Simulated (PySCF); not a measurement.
Gas-phase reaction: Al₂F₆ + N₂ + 3 H₂ = 2 AlF₃.NH₃

Energies from PySCF, thermal terms from the rigid-rotor harmonic-oscillator model, ideal gas at 1 bar. † marks an energy on the PBE0/def2-TZVP geometry and frequencies; other levels use their own. 6-31G* has spherical d functions here. All species are closed-shell singlets. B3LYP is the form with VWN-RPA correlation. Adducts (AlF₃.NH₃) have no counterpoise correction, and HF, PBE, BLYP, B3LYP and PBE0 lack dispersion. AlF₃.NH₃: computed as isolated molecules; such fragments, hydroxides, amides, oligomers or adducts are transient or little studied in the gas.

```csv
level,"ΔH°(298 K), kJ"
B3LYP/def2-TZVP†,___
HF/6-31G*,___
HF/def2-TZVP†,-182
PBE/def2-TZVP†,-234
PBE0/def2-QZVP†,-270
PBE0/def2-SVP†,___
LDA/def2-TZVP†,-345
```

Q: Complete the blanks.

A: 
- B3LYP/def2-TZVP†, ΔH°(298 K), kJ: -210
- HF/6-31G*, ΔH°(298 K), kJ: -141
- PBE0/def2-SVP†, ΔH°(298 K), kJ: -262
